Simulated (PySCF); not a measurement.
Gas-phase reaction: GaI3 + 2 GaF3 → 3 GaI + 3 F2

Energies from PySCF, thermal terms from the rigid-rotor harmonic-oscillator model, ideal gas at 1 bar. † marks an energy on the PBE0/def2-TZVP geometry and frequencies; other levels use their own. All species are closed-shell singlets. I: scalar-relativistic def2 core potential, no spin-orbit coupling. Ga: all electrons, no relativistic terms.

PBE/def2-TZVP† gives ΔH°(298 K) = 1877 kJ.

**Question.** What do LDA/def2-TZVP†, PBE/def2-SVP, BLYP/def2-TZVP† give?

**Answer.** LDA/def2-TZVP†: 2020 kJ; PBE/def2-SVP: 1870 kJ; BLYP/def2-TZVP†: 1807 kJ. For scale, ΔH°(298 K) is 1877 kJ at this level, 2003 kJ at ωB97M-V/def2-TZVP†, and runs from 1754 to 2225 kJ over the 18 levels computed.
